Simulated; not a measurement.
Input and output of a self-consistent single point for BP (R3m, 2 atoms in the cell) (unnamed code).

Level of theory: PBE (plane waves, PAW; the unnamed code).

The change in words: lattice scaled by 0.98; kpoints.mp_grid.grid: 9 9 9 → 16 16 16. Reference geometry:
```xyz
2
Lattice="0.0000 2.2814 2.2814 2.2814 0.0000 2.2814 2.2814 2.2814 0.0000" Properties=species:S:1:pos:R:3 pbc="T T T"
B      0.0289     0.0289     0.0289
P      1.1407     1.1407     1.1407
```

Reference input (self-consistent single point, DFT, PBE, plane waves, default PAW files): basis.ecutwfc = 420 eV; kpoints.mp_grid.grid = 9 9 9; hamiltonian.xc = pbe; hamiltonian.pseudopotentials = {kind: paw} (the program's default PAW files); scf.occupations.method = fermi_dirac; scf.occupations.width = 0.05 eV. This run's input differs from it in these lines:

Input for the unnamed code:
```diff
@@ -3,5 +3,5 @@
   lattice:
-    - [0.000000, 2.281350, 2.281350]
-    - [2.281350, 0.000000, 2.281350]
-    - [2.281350, 2.281350, 0.000000]
+    - [0.000000, 2.235723, 2.235723]
+    - [2.235723, 0.000000, 2.235723]
+    - [2.235723, 2.235723, 0.000000]
   atoms:
@@ -12,3 +12,3 @@
 kpoints:
-  mp_grid: { grid: [9, 9, 9] }
+  mp_grid: { grid: [16, 16, 16] }
 hamiltonian:
```

Output, abridged:

```
SCF iter   1: F=—  HF=-912.388508 eV  |F-HF|=—  |Δ(HF+E_count)|=         —  Δρ=1.67e-3  dr2=4.74e-4  ethr=1.77e-3  ⟨swp⟩=6.1  Hψ=31228  notcnv=0
all-band conjugate gradients solve this SCF's bands
preconditioner: auto → none
SCF iter   2: F=—  HF=-912.388659 eV  |F-HF|=—  |Δ(HF+E_count)|=   1.52e-4  Δρ=8.96e-4  dr2=1.58e-4  ethr=5.92e-6  ⟨swp⟩=2.3  Hψ=8375  notcnv=0
SCF iter   3: F=—  HF=-912.388641 eV  |F-HF|=—  |Δ(HF+E_count)|=   1.79e-5  Δρ=4.08e-4  dr2=1.61e-5  ethr=1.98e-6  ⟨swp⟩=2.0  Hψ=4917  notcnv=0
SCF iter   4: F=—  HF=-912.388663 eV  |F-HF|=—  |Δ(HF+E_count)|=   2.19e-5  Δρ=1.02e-4  dr2=2.36e-6  ethr=2.01e-7  ⟨swp⟩=2.0  Hψ=5006  notcnv=0
iter 5 did not close the SCF: its close was put off for the readings that it lacked (scf_convergence_deferred on its scf_iter line)
SCF iter   5: F=-912.388663 eV  HF=-912.388663 eV  |F-HF|=6.32e-9  |Δ(HF+E_count)|=   1.78e-7  Δρ=7.06e-6  dr2=6.29e-9  ethr=2.96e-8  ⟨swp⟩=2.6  Hψ=5080  notcnv=0
SCF iter   6: F=-912.388663 eV  HF=-912.388663 eV  |F-HF|=1.87e-10  |Δ(HF+E_count)|=   9.56e-9  Δρ=6.78e-7  dr2=4.02e-11  ethr=7.86e-11  ⟨swp⟩=3.2  Hψ=18087  notcnv=0
SCF 1 converged in 6 iterations: F = -912.388663 eV  dr2 = 4.02e-11
Free energy (F): -912.388663 eV
Internal energy: -912.388663 eV  (E = F + TS)
E sigma→0 (E₀):  -912.388663 eV
Entropy (-TS):   -0.000000 eV (-0.000 meV/atom)
Fermi energy:    10.546131 eV
--- Forces (eV/Å), atoms counted from 1 ---
  atom   1  B     -0.64256072    -0.64256072    -0.64256072
  atom   2  P      0.64255888     0.64255888     0.64255888
--- Stress (GPa, compression-positive) ---
        9.393910       2.101200       2.101200
        2.101200       9.393910       2.101200
        2.101200       2.101200       9.393910
  P = ⅓ Tr σ = 9.3939 GPa (93.939 kbar)
  The stress holds the Pulay correction. Without it, at fixed plane waves, as pw.x and ABINIT print it: P = 9.2529 GPa
```

The run converged in 6 iterations. Against the reference run the free energy rises by 16.2 meV/atom, the pressure goes from -1.26 to 9.39 GPa, the largest force goes from 1.004 to 1.113 eV/Å and the gap on the mesh goes from 1.040 to 0.935 eV. The full log also holds: “iter 5 did not close the SCF: its close was put off for the readings that it lacked (scf_convergence_deferred on its scf_iter line)”.

The starting cell has typed, rounded lattice constants, without a prior relaxation at this level. Its lattice was rescaled by up to half a per cent. One atom was moved a little off its site on purpose. For this run, on top of that: lattice scaled by 0.98. With a pressure of about 9 GPa the cell is away from its equilibrium volume at this level. Forces in this geometry exceed 1 eV/Å. The unnamed code's pressure includes its estimate of the finite-basis (Pulay) stress.
